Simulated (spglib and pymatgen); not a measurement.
**PrMgSn: one structure**

PrMgSn: tetragonal, a = 4.5291 Å, b = 4.5291 Å, c = 16.2971 Å, α = 90.00°, β = 90.00°, γ = 90.00°.

Task: Give the spacings of the planes (3 -1 1) and (102) and the angle between them.

Result: d(3 -1 1) = 1.427 Å, d(102) = 3.959 Å, angle between normals 29.7°; both lie in the zone [-2 -5 1].

Task: Compute d for (1 2 -2) and (-2 3 3) and their interplanar angle.

Result: d(1 2 -2) = 1.966 Å, d(-2 3 3) = 1.224 Å, angle between normals 65.5°; both lie in the zone [12 1 7].

Task: Compute d for (031) and (0 3 -1) and their interplanar angle.

Result: d(031) = 1.503 Å, d(0 3 -1) = 1.503 Å, angle between normals 10.6°; both lie in the zone [-1 0 0].

Coordinates from mp-1071863 of the Materials Project (computed, not measured). (spglib and pymatgen; tolerance 0.01 Å.)
